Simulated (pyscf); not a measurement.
8 group-13 steps of one kind (elimination, closed-shell): barrier in eV, from the separated reactants or the lowest minimum found. Optimised with ωB97X-D3(BJ)/def2-SVP in PySCF. Functionals in def2-TZVP; the last column is ωB97M-D3(BJ)/def2-TZVP. Rows were drawn at random from the steps of this kind and element class whose saddle was verified and whose references are stable.

| step | PBE | M06-2X | B3LYP-D3(BJ) | ωB97M-D3(BJ) |
|---|---|---|---|---|
| HO–GaH–AsH₂ -> HO–Ga=AsH + H₂ | 2.06 | 2.38 | 2.35 | 2.53 |
| H₂As–GaH–AsH₂ -> HAs=Ga–AsH₂ + H₂ | 1.77 | 2.14 | 2.07 | 2.28 |
| H₃Si–GaH–AsH₂ -> H₃Si–Ga=AsH + H₂ | 1.72 | 2.06 | 2.02 | 2.20 |
| H₃C–C(CH₃)(CH₃)–O–B(OH)–OH → HO–B(OH)–OH + H₂C=C(CH₃)–CH₃ | 2.39 | 2.94 | 2.60 | 2.75 |
| H₃C–InH–SH → H₃C–In=S + H₂ | 1.72 | 2.05 | 1.99 | 2.18 |
| H₃C–Ga(CH₃)–OH -> CH₄ + H₃C–Ga=O | 2.51 | 3.03 | 2.84 | 2.96 |
| H₃C–Ga(OH)–OH -> CH₄ + O=Ga–OH | 2.90 | 3.44 | 3.25 | 3.36 |
| H₃C–Ga(CH₃)–NH₂ -> CH₄ + H₃C–Ga=NH | 2.88 | 3.33 | 3.21 | 3.32 |

Differences from the last column (eV): PBE: mean -0.45, median -0.46, mean size 0.45, lower in 8 of 8; M06-2X: mean -0.03, median -0.06, mean size 0.11, lower in 4 of 8; B3LYP-D3(BJ): mean -0.16, median -0.17, mean size 0.16, lower in 8 of 8. PBE is closest for row 4 (0.37 eV apart) and farthest for row 2 (0.51 eV). PBE, r²SCAN and M06-2X carry no added dispersion term. The last column is a level with limits of its own. Each barrier is that of the saddle found. Elements up to Kr have no core potential and no relativistic terms here. Elements past Kr carry the def2 core potentials, without spin-orbit coupling.
